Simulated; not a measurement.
# Direct or indirect: CdSe (F-43m)

```
CELL_PARAMETERS angstrom
0.00000 3.07027 3.07027
3.07027 0.00000 3.07027
3.07027 3.07027 0.00000
ATOMIC_POSITIONS crystal
Cd 0.00000 0.00000 0.00000
Se 0.25000 0.25000 0.25000
```

Method: PBE, independent particles, without spin-orbit coupling, line width 0.1 eV (Gaussian). The band structure gives a fundamental gap of 0.55 eV. The spectrum of vertical transitions near the edge:

```tsv
E (eV)	Im ε, E ∥ xyz
0.06	0.00
0.18	0.00
0.30	0.00
0.42	0.03
0.54	0.38
0.66	1.11
0.78	1.51
0.90	1.70
1.02	1.81
1.14	1.89
1.26	1.95
1.38	2.02
1.50	2.08
1.62	2.15
1.74	2.22
1.86	2.30
```

Task: Is the gap direct or indirect, and about where do vertical transitions set in?

Result: Direct: the band path has its least direct gap at the fundamental one, 0.55 eV, and the curves rise from there. Lines are broadened by 0.1 eV, which spreads the edge.

Measured cost of the runs behind these results (PBE, CdSe, 2 atoms, k-mesh 7×7×7, cutoff 420 eV), all on 4 threads of Intel Xeon at 2.50GHz (Skylake/Cascade Lake), shared host:

| run | dense mesh | wall time |
| --- | --- | --- |
| SCF and bands | – | 5.2 s |
| SCF and optical response | 6×6×6 | 21 s |

[Logs are printed without paths, hosts, clocks, repeated set-up lines and the standing remarks that a program may print on its own settings, such as how far it seeks lower states.]
